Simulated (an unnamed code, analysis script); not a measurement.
## FeBO3: anisotropy, cost against accuracy: cost of one run

unnamed code; unnamed-code DFT on spinors with self-consistent spin-orbit coupling, moments typed along an axis; PBEsol+U, PAW set soft_1; PAW set soft_1. The cell holds 10 atoms.

Contents of input.yaml:

```yaml
crystal:
  lattice:
    - [2.313, 1.3354111726, 4.831]
    - [-2.313, 1.3354111726, 4.831]
    - [0.0, -2.6708223453, 4.831]
  atoms:
    - { symbol: Fe, position: [0.0, 0.0, 0.0], spin: 3.95, spin_axis: [0.0, 0.0, 1.0] }
    - { symbol: Fe, position: [0.5, 0.5, 0.5], spin: 3.95, spin_axis: [0.0, 0.0, -1.0] }
    - { symbol: B, position: [0.25, 0.25, 0.25] }
    - { symbol: B, position: [0.75, 0.75, 0.75] }
    - { symbol: O, position: [0.5481, 0.9519, 0.25] }
    - { symbol: O, position: [0.25, 0.5481, 0.9519] }
    - { symbol: O, position: [0.9519, 0.25, 0.5481] }
    - { symbol: O, position: [0.4519, 0.0481, 0.75] }
    - { symbol: O, position: [0.75, 0.4519, 0.0481] }
    - { symbol: O, position: [0.0481, 0.75, 0.4519] }
kpoints:
  mp_grid: { grid: [5, 5, 5] }
hamiltonian:
  xc: pbesol
  hubbard:
    projectors: ortho-atomic
    sites: [{ species: Fe, l: d, u_eff: 4.5 }]
  pseudopotentials: { kind: paw_fr, paw: { folder: soft_1 }, xc_functional: pbe }
scf:
  occupations: { method: fermi_dirac, width: 0.05 }
  max_iter: 120
  convergence: { dr2_threshold: 1.0e-08 }
basis:
  ecutwfc: 420.0
magnetization:
  noncollinear: true
  spin_orbit: true
output:
  hubbard: { sites: [{ species: Fe, l: d }] }
```

The run is started by

```
$ dft run input.yaml --threads 1 --pin off --max-ram 2560MiB --backend cpu --events-out ev --progress --plain --runs-dir out
```

For reference, a run of the same kind (10 atoms, 10 k-points, 94 bands, 1,751 plane waves and two-component spinors; 24 SCF cycles) took 1.7 min and 0.72 GiB on the same hardware.

What time and memory should one allow on 1 thread of Arm Neoverse V1, shared host?

A cutoff of 420 eV is a sphere of radius 10.5 Å⁻¹, so a cell of 90 Å³ holds about V·G³/6π² = 1,750 plane waves. Symmetry cuts the 5×5×5 mesh from 125 to 19 points. The run has 19 k-points, 94 bands, 1,751 plane waves and two-component spinors. Taking the work of a cycle as k-points × spins × bands × plane waves, that is 1.9 times the reference, or 3.3 min at the reference's 24 cycles. The run needed 16 SCF cycles, which makes it about 2.2 min. One copy of the wavefunctions takes 0.093 GiB at 16 bytes a coefficient, against 0.049 GiB in the reference; grids, projectors and work arrays come on top. Measured: about 1.9 min, with a peak of 0.87 GiB. The estimate holds within 25 %.

[Logs and program files are shortened in this print: banners, set-up blocks, solver, clock and traceback lines can be left out without a mark of their own.]

[Logs are printed without paths, hosts, clocks, repeated set-up lines and the standing remarks that a program may print on its own settings, such as how far it seeks lower states.]

[Hosts, paths, dates, database ids (printed as entryN), source tags and the programs' standing remarks are cut or masked in the printed files.]
